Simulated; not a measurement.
## NbAs in Fm-3m

Space group Fm-3m (No. 225); a = 5.273 Å, b = 5.273 Å, c = 5.273 Å, α = 90.00°, β = 90.00°, γ = 90.00°

```csv
atom,site,symmetry,x,y,z
As,4a,m-3m,0.0000,0.0000,0.0000
Nb,4b,m-3m,0.5000,0.5000,0.5000
```

In the conventional cell, repeated periodically, the As atom at (0.0000, 0.0000, 0.0000) of the first cell is removed; no atom relaxes.

### Question
Give the symmetry of the changed crystal and its independent sites.

### Answer
Cubic, point group m-3m (order 48, from 48), Pearson symbol cP7. Sites in one of the equivalent settings:

Space group Pm-3m (No. 221); a = b = c = 5.273 Å, α = β = γ = 90.00°

| atom | site | symmetry | x | y | z |
|---|---|---|---|---|---|
| Nb | 3d | 4/mm.m | 0.0000 | 0.0000 | 0.5000 |
| As | 3c | 4/mm.m | 0.0000 | 0.5000 | 0.5000 |
| Nb | 1b | m-3m | 0.5000 | 0.5000 | 0.5000 |

The structure was relaxed: PBE, not spin-polarised, no dispersion term. This is a model phase: the elements were set into a structure type, and it need not exist. (spglib and pymatgen; tolerance 0.01 Å.)
